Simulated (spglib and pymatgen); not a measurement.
Simulated powder pattern, Co Kα, λ = 1.79026 Å (kinematic, ideal powder, no thermal factors, no anomalous dispersion; the 14 strongest lines at most, above 1 %, up to 2θ = 90°):

| 2θ (°) | I/Imax (%) |
|---|---|
| 22.53 | 30 |
| 36.76 | 11 |
| 39.28 | 18 |
| 45.76 | 25 |
| 46.00 | 9.5 |
| 46.26 | 100 |
| 48.00 | 31 |
| 49.56 | 10 |
| 50.70 | 37 |
| 50.98 | 13 |
| 53.37 | 21 |
| 76.14 | 25 |
| 84.48 | 28 |
| 88.30 | 10 |

### Question
Pick the candidate that matches the pattern.
(A) La7Ir3, P6₃mc (No. 186), a = b = 10.2837 Å, c = 6.4799 Å, α = β = 90.00°, γ = 120.00°
(B) La2Ir7, R-3m, hexagonal axes (No. 166), a = b = 5.4294 Å, c = 39.5287 Å, α = β = 90.00°, γ = 120.00°
(C) Ce7Ir3, P6₃mc (No. 186), a = b = 9.8804 Å, c = 6.1373 Å, α = β = 90.00°, γ = 120.00°
(D) Ce2Ir7, R-3m, hexagonal axes (No. 166), a = b = 5.3264 Å, c = 39.6142 Å, α = β = 90.00°, γ = 120.00°

### Answer
D, Ce2Ir7, R-3m, hexagonal axes (No. 166), a = b = 5.3264 Å, c = 39.6142 Å, α = β = 90.00°, γ = 120.00°

Other candidates: La7Ir3, DFT-relaxed, Materials Project mp-1105837; Ce7Ir3, DFT-relaxed, Materials Project mp-1106112; La2Ir7, DFT-relaxed, Materials Project mp-1190236.

Structure: Materials Project mp-1190097, relaxed with DFT. Worked out with spglib and pymatgen to 0.01 Å.
